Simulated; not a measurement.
disilanyl(trifluoro)silane (F3H5Si3), SMILES F[Si]([SiH2][SiH3])(F)F. Atoms are numbered in the order given.

```xyz
11

Si    -2.6665     0.2116     0.3526
Si    -0.8094    -1.1816     0.0180
Si     1.0795     0.1557    -0.1329
F      0.9502     1.1970    -1.3522
F      2.4473    -0.6578    -0.3577
F      1.2712     1.0310     1.2031
H     -2.4685     0.9858     1.6137
H     -2.7780     1.1531    -0.8008
H     -3.9076    -0.6123     0.4545
H     -0.6171    -2.1216     1.1634
H     -0.9279    -1.9556    -1.2545
```

The structure is a stationary point at PBE0-D3(BJ)/def2-SVP. The values are those of a single conformer.

Two levels are set side by side: PBE-D3(BJ)/def2-SVP and PBE0-D3(BJ)/def2-SVP. Each level has its own optimised geometry; the coordinates shown are those of the second. Differences are taken from unrounded values.

```json
[
 {"quantity": "mean bond length (Å)", "PBE0-D3(BJ)": "1.696", "PBE-D3(BJ)": "1.707", "PBE-D3(BJ) minus PBE0-D3(BJ)": "0.012"},
 {"quantity": "bond Si1–Si2 (Å)", "PBE0-D3(BJ)": "2.346", "PBE-D3(BJ)": "2.353", "PBE-D3(BJ) minus PBE0-D3(BJ)": "0.007"},
 {"quantity": "bond Si2–Si3 (Å)", "PBE0-D3(BJ)": "2.319", "PBE-D3(BJ)": "2.329", "PBE-D3(BJ) minus PBE0-D3(BJ)": "0.009"},
 {"quantity": "bond Si3–F4 (Å)", "PBE0-D3(BJ)": "1.609", "PBE-D3(BJ)": "1.625", "PBE-D3(BJ) minus PBE0-D3(BJ)": "0.016"},
 {"quantity": "bond Si3–F5 (Å)", "PBE0-D3(BJ)": "1.607", "PBE-D3(BJ)": "1.624", "PBE-D3(BJ) minus PBE0-D3(BJ)": "0.017"},
 {"quantity": "bond Si3–F6 (Å)", "PBE0-D3(BJ)": "1.609", "PBE-D3(BJ)": "1.625", "PBE-D3(BJ) minus PBE0-D3(BJ)": "0.016"},
 {"quantity": "bond Si1–H7 (Å)", "PBE0-D3(BJ)": "1.493", "PBE-D3(BJ)": "1.503", "PBE-D3(BJ) minus PBE0-D3(BJ)": "0.010"},
 {"quantity": "bond Si1–H8 (Å)", "PBE0-D3(BJ)": "1.493", "PBE-D3(BJ)": "1.503", "PBE-D3(BJ) minus PBE0-D3(BJ)": "0.010"},
 {"quantity": "bond Si1–H9 (Å)", "PBE0-D3(BJ)": "1.493", "PBE-D3(BJ)": "1.504", "PBE-D3(BJ) minus PBE0-D3(BJ)": "0.010"},
 {"quantity": "bond Si2–H10 (Å)", "PBE0-D3(BJ)": "1.494", "PBE-D3(BJ)": "1.504", "PBE-D3(BJ) minus PBE0-D3(BJ)": "0.010"},
 {"quantity": "bond Si2–H11 (Å)", "PBE0-D3(BJ)": "1.494", "PBE-D3(BJ)": "1.504", "PBE-D3(BJ) minus PBE0-D3(BJ)": "0.010"}
]
```

GGA bonds tend to be longer and softer than those of functionals with exact exchange. Differences between two approximate levels are no errors against the true value.
